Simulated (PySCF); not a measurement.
Gas-phase reaction: 2 BHCl2 + BCl3.NH3 → H2BNH2 + 2 BCl3 + HCl

Computed with PySCF and rigid-rotor harmonic-oscillator thermochemistry at 1 bar. † marks an energy on the PBE0/def2-TZVP geometry and frequencies. MP2 and CCSD(T) freeze the core. All species are closed-shell singlets. Adducts (BCl3.NH3) have no counterpoise correction, and HF, PBE, BLYP, B3LYP and PBE0 lack dispersion. BCl3.NH3, H2BNH2: computed as isolated molecules; such fragments, hydroxides, amides, oligomers or adducts are transient or little studied in the gas. MP2 isn't extrapolated to the basis-set limit; its ΔH°(298 K) is 67.9 kJ in def2-SVP and 69.4 kJ in def2-TZVPP. CCSD(T) isn't extrapolated to the basis-set limit; its ΔH°(298 K) is 60.6 kJ in def2-SVP and 61.7 kJ in def2-TZVPP. The harmonic model lacks anharmonicity and excited electronic states, which grow with temperature; levels with a mode under 35 cm⁻¹ are left out. Internal rotation in BCl3.NH3 is treated as a harmonic vibration of one conformer, which makes the entropy rough.

| level | ΔE electronic, kJ | ΔH°(298 K), kJ | ΔS°(298 K), J/K | ΔG°(1200 K), kJ |
|---|---|---|---|---|
| CCSD(T)/def2-SVP† | 77 | 61 | 127 | -91 |
| CCSD(T)/def2-TZVPP† | 78 | 62 | 127 | -90 |
| HF/def2-TZVP† | 60 | 43 | 127 | -109 |
| M06-2X/def2-TZVP† | 88 | 72 | 127 | -80 |
| MP2/def2-SVP† | 84 | 68 | 127 | -84 |
| PBE0/def2-SVP† | 92 | 76 | 127 | -76 |
| r2SCAN/def2-TZVP† | 78 | 62 | 127 | -90 |
| LDA/def2-TZVP† | 103 | 86 | 127 | -65 |
| ωB97M-V/def2-TZVP† | 81 | 64 | 127 | -87 |
ΔH° is lowest at HF/def2-TZVP† and highest at LDA/def2-TZVP†. No reference value is set beside these.
